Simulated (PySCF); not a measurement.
Gas-phase reaction: GeS + 3 O = GeO₂ + SO

Method: PySCF energies plus ideal-gas RRHO corrections (1 bar). † marks an energy on the PBE0/def2-TZVP geometry and frequencies; other levels use their own. MP2 freezes the core. 6-31G* has spherical d functions here. Open shells (unrestricted): O (multiplicity 3, electronic degeneracy 9), SO (multiplicity 3); the rest are closed-shell singlets. Spin-orbit splitting is ignored; it lowers the true energy and changes the entropy of O. B3LYP is the form with VWN-RPA correlation. Ge: all electrons, no relativistic terms. GeO₂: computed as isolated molecules; such fragments, hydroxides, amides, oligomers or adducts are transient or little studied in the gas. MP2 isn't extrapolated to the basis-set limit; its ΔH°(298 K) is -886.5 kJ in def2-SVP and -1017.9 kJ in def2-TZVPP. The harmonic model lacks anharmonicity and excited electronic states, which grow with temperature; levels with a mode under 35 cm⁻¹ are left out.

```
level               ΔE electronic, kJ  ΔH°(298 K), kJ  ΔS°(298 K), J/K  ΔG°(1800 K), kJ
------------------  -----------------  --------------  ---------------  ---------------
B3LYP/6-31G*                     -854            -844             -252             -374
B3LYP/def2-TZVP†                 -928            -917             -254             -442
BLYP/def2-TZVP†                 -1020           -1009             -254             -534
HF/def2-TZVP†                    -263            -252             -254              224
MP2/def2-SVP†                    -898            -887             -254             -411
PBE/def2-SVP                    -1028           -1019             -252             -549
PBE0/def2-QZVP†                  -927            -916             -254             -440
r2SCAN/def2-TZVP†                -981            -970             -254             -494
ωB97M-V/def2-TZVP†               -924            -913             -254             -437
```
ΔH° is lowest at PBE/def2-SVP and highest at HF/def2-TZVP†. No reference value is set beside these.
